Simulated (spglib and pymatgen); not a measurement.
Space group Fmm2 (No. 42); a = 9.044 Å, b = 9.137 Å, c = 9.242 Å, α = β = γ = 90.00°

```tsv
atom	site	symmetry	x	y	z
K	4a	mm2	0.0000	0.0000	0.4977
Rb	8b	..2	0.2500	0.2500	0.2414
W	4a	mm2	0.0000	0.0000	0.9832
O	8d	.m.	0.2032	0.0000	0.0166
O	4a	mm2	0.0000	0.0000	0.7869
F	8c	m..	0.0000	0.2801	0.4988
F	4a	mm2	0.0000	0.0000	0.2185
```

Question: How many optical modes are there at Γ, of which symmetry, and which show in IR and Raman spectra?

Answer: Point group mm2, 10 atoms in the primitive cell, 30 modes. Γ = 9A1 + 3A2 + 9B1 + 9B2. Acoustic: A1 + B1 + B2. IR active: 8A1 + 8B1 + 8B2. Raman active: 8A1 + 3A2 + 8B1 + 8B2. Silent: none. (Labels as in phonopy's character tables, standard setting.)

Question: Which tensor components does the point group allow?

Answer: 
| Property | Result |
|---|---|
| Point group | mm2 |
| Centre of inversion | no |
| Chiral (Sohncke) group | no |
| Spontaneous polarisation | allowed, components z |
| Dielectric tensor | 3 independent; non-zero ε11, ε22, ε33 |
| Piezoelectric tensor | 5 independent; non-zero d15, d24, d31, d32, d33 |
| Elastic tensor | 9 independent; non-zero C11, C12, C13, C22, C23, C33, C44, C55, C66 |

(Cartesian frame: a along x, b in the xy plane; Voigt indices.)

Coordinates from mp-1223393 of the Materials Project (computed, not measured). (spglib and pymatgen; tolerance 0.01 Å.)
